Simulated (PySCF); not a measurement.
Gas-phase reaction: 2 Br2 + 2 SiF2 → SiBr4 + SiF4

Energies from PySCF, thermal terms from the rigid-rotor harmonic-oscillator model, ideal gas at 1 bar. 'Table' is the NASA 1993 thermochemical table (part measured, part estimated). After a fit of one offset per element over all species, the range-separated, M06-2X, PBE0/def2-QZVP and CCSD(T)/def2-TZVPP enthalpies, where run, lie to one side of the table for SiF2 (-43 kJ/mol): a fault of the table's entry, another state or a shared error of the levels is possible; this was not checked at source. † marks an energy on the PBE0/def2-TZVP geometry and frequencies; other levels use their own. 6-31G* has spherical d functions here. All species are closed-shell singlets. B3LYP is the form with VWN-RPA correlation. Br: all electrons, no relativistic terms. For this reaction the table lies outside the span of B3LYP, M06-2X, MP2, PBE0, r2SCAN, ωB97M-V, ωB97X-V in their largest bases here; which side is off was not settled. The harmonic model lacks anharmonicity and excited electronic states, which grow with temperature; levels with a mode under 35 cm⁻¹ are left out. Soft modes under 120 cm⁻¹ make the harmonic entropy rough for SiBr4. The table's entry may be an old estimate for SiF2, SiBr4 (not checked at source).

ΔH° and ΔS° at 298 K: table -917 kJ, -342 J/K; B3LYP/6-31G* -736 kJ, -341 J/K; PBE/def2-SVP -755 kJ, -339 J/K; PBE0/def2-TZVP -821 kJ, -341 J/K; LDA/def2-TZVP† -842 kJ, -341 J/K; ωB97M-V/def2-TZVP† -802 kJ, -341 J/K.

Problem. With the heat capacities included, give log10 K at 500, 1200, 1400, 2000, 2500 K for each.

Solution. 
```json
[
 {"T (K)": "500", "table": "78.0", "B3LYP/6-31G*": "59.2", "PBE/def2-SVP": "61.3", "PBE0/def2-TZVP": "68.0", "LDA/def2-TZVP†": "70.3", "ωB97M-V/def2-TZVP†": "66.1"},
 {"T (K)": "1200", "table": "22.6", "B3LYP/6-31G*": "14.8", "PBE/def2-SVP": "15.8", "PBE0/def2-TZVP": "18.5", "LDA/def2-TZVP†": "19.4", "ωB97M-V/def2-TZVP†": "17.7"},
 {"T (K)": "1400", "table": "17.0", "B3LYP/6-31G*": "10.4", "PBE/def2-SVP": "11.2", "PBE0/def2-TZVP": "13.5", "LDA/def2-TZVP†": "14.3", "ωB97M-V/def2-TZVP†": "12.8"},
 {"T (K)": "2000", "table": "7.0", "B3LYP/6-31G*": "2.4", "PBE/def2-SVP": "3.1", "PBE0/def2-TZVP": "4.7", "LDA/def2-TZVP†": "5.2", "ωB97M-V/def2-TZVP†": "4.2"},
 {"T (K)": "2500", "table": "2.5", "B3LYP/6-31G*": "-1.2", "PBE/def2-SVP": "-0.7", "PBE0/def2-TZVP": "0.6", "LDA/def2-TZVP†": "1.0", "ωB97M-V/def2-TZVP†": "0.2"}
]
```
Ten kJ in ΔG° is worth 1.04 decades in K at 500 K and 0.21 at 2500 K. Holding ΔH° and ΔS° at their 298 K values would give 1.3 (table), -2.4 (B3LYP/6-31G*), -1.9 (PBE/def2-SVP) at 2500 K.
